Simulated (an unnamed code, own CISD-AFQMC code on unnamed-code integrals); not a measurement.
HAlF, SMILES `[F][AlH-]` (lower singlet) (charge -1, multiplicity 1). This singlet lies 1.08 eV below the relaxed triplet at the level composite: frozen-core CCSD(T) with HF/aug-cc-pVQZ and the correlation energy extrapolated as X^-3 from aug-cc-pVTZ and aug-cc-pVQZ, plus CCSDT(Q) minus CCSD(T) in aug-cc-pVDZ // PBE0-D3(BJ)/def2-TZVPD (unnamed code).

Z-matrix (Å, degrees):
```
Al
F 1 1.7328
H 1 1.7203 2 97.86
```
Charge -1, spin multiplicity 1.

Frozen-core correlation energies in aug-cc-pVDZ at a geometry from PBE0-D3(BJ)/def2-TZVPD, on an HF energy of -341.99988 Ha (<S^2> = 0.00, restricted and unstable towards unrestricted orbitals). Wave-function levels are from the unnamed code, the walk from an own CISD-AFQMC code on the unnamed code integrals (time step 0.005/Ha, trial state from CCSD amplitudes, largest double 0.11).

```tsv
level	correlation energy (mHa)
MP2	-285.0
CCSD	-304.1
CCSD(T)	-311.5
CCSDT(Q)	-312.7
```

Q: What correlation energy does phaseless AFQMC give, and where does it lie among these levels?

A: -312.6 ± 0.4 mHa (one standard error). AFQMC minus each level: MP2 -27.6 mHa, CCSD -8.5 mHa, CCSD(T) -1.1 mHa, CCSDT(Q) +0.1 mHa.
